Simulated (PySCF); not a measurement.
Gas-phase reaction: AlH2Cl + N + Cl → AlCl2NH2

Energies from PySCF (xtb for GFN2), thermal terms from the rigid-rotor harmonic-oscillator model, ideal gas at 1 bar. † marks an energy on the PBE0/def2-TZVP geometry and frequencies; other levels use their own. MP2 and CCSD(T) freeze the core. Open shells (unrestricted): N (multiplicity 4), Cl (multiplicity 2, electronic degeneracy 6); the rest are closed-shell singlets. GFN2 has no spin-polarisation term. Spin-orbit splitting is ignored; it lowers the true energy and changes the entropy of Cl. AlH2Cl, AlCl2NH2: computed as isolated molecules; such fragments, hydroxides, amides, oligomers or adducts are transient or little studied in the gas. MP2 isn't extrapolated to the basis-set limit; its ΔH°(298 K) is -907.1 kJ in def2-SVP and -978.4 kJ in def2-TZVPP. CCSD(T) isn't extrapolated to the basis-set limit; its ΔH°(298 K) is -861.4 kJ in def2-SVP and -923.6 kJ in def2-TZVPP. The harmonic model lacks anharmonicity and excited electronic states, which grow with temperature; levels with a mode under 35 cm⁻¹ are left out.

ΔH° and ΔS° at 298 K: CCSD(T)/def2-SVP† -861 kJ, -252 J/K; CCSD(T)/def2-TZVPP† -924 kJ, -252 J/K; GFN2-xTB -1206 kJ, -247 J/K; MP2/def2-TZVPP† -978 kJ, -252 J/K.

### Question
With the heat capacities included, give log10 K (1 bar) at 1200, 1400, 1800, 2000, 2500 K from CCSD(T)/def2-SVP†, CCSD(T)/def2-TZVPP†, GFN2-xTB, MP2/def2-TZVPP†.

### Answer
```
T (K)  CCSD(T)/def2-SVP†  CCSD(T)/def2-TZVPP†  GFN2-xTB  MP2/def2-TZVPP†
-----  -----------------  -------------------  --------  ---------------
1200                24.2                 26.9      39.5             29.3
1400                18.8                 21.2      32.0             23.2
1800                11.7                 13.5      22.0             15.1
2000                 9.2                 10.8      18.5             12.2
2500                 4.7                  6.0      12.2              7.1
```
